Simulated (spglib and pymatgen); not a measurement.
Space group P6₃/mmc (No. 194); a = b = 5.157 Å, c = 4.201 Å, α = β = 90.00°, γ = 120.00°

```tsv
atom	site	symmetry	x	y	z
Ga	2d	-6m2	0.6667	0.3333	0.2500
Cu	6h	mm2	0.1654	0.3308	0.2500
```

Question: Generate every atomic position in the conventional cell.

Answer: 8 atoms, in fractional coordinates:

```tsv
atom	x	y	z
Ga	0.3333	0.6667	0.7500
Ga	0.6667	0.3333	0.2500
Cu	0.1654	0.3308	0.2500
Cu	0.1654	0.8346	0.2500
Cu	0.3308	0.1654	0.7500
Cu	0.6692	0.8346	0.2500
Cu	0.8346	0.1654	0.7500
Cu	0.8346	0.6692	0.7500
```

The structure is the DFT-relaxed one (GGA, GGA+U or r2SCAN) of Materials Project entry mp-865798. By spglib and pymatgen, symprec 0.01 Å.
